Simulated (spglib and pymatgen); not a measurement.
## DyCuGe structure problem

A powder of DyCuGe is hexagonal.

Simulated powder pattern, Fe Kα, λ = 1.93735 Å (kinematic, ideal powder, no thermal factors, no anomalous dispersion; the 18 strongest lines at most, above 1 %, up to 2θ = 90°):

```
2θ (°)  I/Imax (%)
------  ----------
30.65           19
34.50          2.3
44.31          100
54.49           50
57.67          4.3
63.82          2.8
65.08          7.5
72.75           25
73.64          5.8
83.36          1.5
88.74          2.6
89.87           20
```

Assign Miller indices and find the cell.

Centring P, a = b = 4.2321 Å, c = 7.2032 Å, α = β = 90.00°, γ = 120.00°. Lines: 30.65° (1 0 -1 0), 34.50° (1 0 -1 1), 44.31° (1 0 -1 2), 54.49° (1 1 -2 0), 57.67° (1 0 -1 3), 63.82° (2 0 -2 0), 65.08° (0004), 72.75° (2 0 -2 2), 73.64° (1 0 -1 4), 83.36° (2 0 -2 3), 88.74° (2 1 -3 0), 89.87° (1 1 -2 4). The structure behind the pattern has space group P6₃mc (No. 186); the lines alone need not fix it.

The structure is the DFT-relaxed one (GGA, GGA+U or r2SCAN) of Materials Project entry mp-20010. (spglib and pymatgen; tolerance 0.01 Å.)
